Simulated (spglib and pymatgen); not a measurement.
KNdF₄ structure problem

```cif
data_F16K4Nd4
_chemical_formula_sum 'K4 Nd4 F16'
_space_group_name_H-M_alt 'Pnma'
_space_group_IT_number 62
_space_group_name_Hall '-P 2ac 2n'
_cell_length_a 6.20815
_cell_length_b 3.73516
_cell_length_c 15.51257
_cell_angle_alpha 90.000
_cell_angle_beta 90.000
_cell_angle_gamma 90.000
loop_
_space_group_symop_operation_xyz
  'x, y, z'
  '-x, -y, -z'
  '-x+1/2, -y, z+1/2'
  'x+1/2, y, -z+1/2'
  'x+1/2, -y+1/2, -z+1/2'
  '-x+1/2, y+1/2, z+1/2'
  '-x, y+1/2, -z'
  'x, -y+1/2, z'
loop_
_atom_site_label
_atom_site_type_symbol
_atom_site_symmetry_multiplicity
_atom_site_Wyckoff_symbol
_atom_site_fract_x
_atom_site_fract_y
_atom_site_fract_z
_atom_site_occupancy
K1 K 4 c 0.22306 0.25000 0.20252 1
Nd1 Nd 4 c 0.24873 0.75000 0.43909 1
F1 F 4 c 0.10340 0.25000 0.36525 1
F2 F 4 c 0.13690 0.25000 0.53643 1
F3 F 4 c 0.00522 0.25000 0.05881 1
F4 F 4 c 0.08772 0.25000 0.80592 1
```

Task: List the strongest reflections for neutron radiation (λ = 1.5401 Å).

Result: Simulated powder pattern, neutron, λ = 1.5401 Å (kinematic, ideal powder, no thermal factors, coherent scattering alone; the 30 strongest lines at most, above 1 %, up to 2θ = 90°):

```json
[
 {"2θ (°)": "11.40", "d (Å)": "7.756", "I/Imax (%)": "48", "hkl": "(002)"},
 {"2θ (°)": "18.28", "d (Å)": "4.847", "I/Imax (%)": "36", "hkl": "(102)"},
 {"2θ (°)": "36.35", "d (Å)": "2.468", "I/Imax (%)": "86", "hkl": "(114)"},
 {"2θ (°)": "37.64", "d (Å)": "2.387", "I/Imax (%)": "65", "hkl": "(210)"},
 {"2θ (°)": "37.65", "d (Å)": "2.387", "I/Imax (%)": "25", "hkl": "(015)+(106)"},
 {"2θ (°)": "41.62", "d (Å)": "2.167", "I/Imax (%)": "100", "hkl": "(213)"},
 {"2θ (°)": "43.30", "d (Å)": "2.087", "I/Imax (%)": "25", "hkl": "(107)"},
 {"2θ (°)": "44.10", "d (Å)": "2.051", "I/Imax (%)": "18", "hkl": "(301)"},
 {"2θ (°)": "45.02", "d (Å)": "2.011", "I/Imax (%)": "24", "hkl": "(116)"},
 {"2θ (°)": "46.80", "d (Å)": "1.939", "I/Imax (%)": "22", "hkl": "(008)"},
 {"2θ (°)": "47.66", "d (Å)": "1.906", "I/Imax (%)": "16", "hkl": "(017)"},
 {"2θ (°)": "48.03", "d (Å)": "1.892", "I/Imax (%)": "41", "hkl": "(215)"},
 {"2θ (°)": "48.70", "d (Å)": "1.868", "I/Imax (%)": "77", "hkl": "(020)"},
 {"2θ (°)": "49.89", "d (Å)": "1.826", "I/Imax (%)": "54", "hkl": "(304)"},
 {"2θ (°)": "50.00", "d (Å)": "1.822", "I/Imax (%)": "58", "hkl": "(117)"},
 {"2θ (°)": "50.72", "d (Å)": "1.798", "I/Imax (%)": "36", "hkl": "(311)"},
 {"2θ (°)": "67.19", "d (Å)": "1.392", "I/Imax (%)": "25", "hkl": "(127)"},
 {"2θ (°)": "67.78", "d (Å)": "1.381", "I/Imax (%)": "19", "hkl": "(321)"},
 {"2θ (°)": "69.84", "d (Å)": "1.345", "I/Imax (%)": "24", "hkl": "(028)"},
 {"2θ (°)": "72.29", "d (Å)": "1.306", "I/Imax (%)": "62", "hkl": "(324)"},
 {"2θ (°)": "72.82", "d (Å)": "1.297", "I/Imax (%)": "16", "hkl": "(227)"},
 {"2θ (°)": "78.72", "d (Å)": "1.214", "I/Imax (%)": "34", "hkl": "(2 1 11)"},
 {"2θ (°)": "78.92", "d (Å)": "1.212", "I/Imax (%)": "15", "hkl": "(408)"},
 {"2θ (°)": "81.91", "d (Å)": "1.175", "I/Imax (%)": "28", "hkl": "(511)"},
 {"2θ (°)": "82.76", "d (Å)": "1.165", "I/Imax (%)": "23", "hkl": "(512)"},
 {"2θ (°)": "82.80", "d (Å)": "1.164", "I/Imax (%)": "24", "hkl": "(134)"},
 {"2θ (°)": "83.58", "d (Å)": "1.156", "I/Imax (%)": "19", "hkl": "(230)"},
 {"2θ (°)": "85.28", "d (Å)": "1.137", "I/Imax (%)": "20", "hkl": "(2 1 12)"},
 {"2θ (°)": "86.13", "d (Å)": "1.128", "I/Imax (%)": "35", "hkl": "(233)"},
 {"2θ (°)": "87.61", "d (Å)": "1.112", "I/Imax (%)": "25", "hkl": "(3 1 11)"}
]
```

Structure: Materials Project mp-1211343, relaxed with DFT. (spglib and pymatgen; tolerance 0.01 Å.)
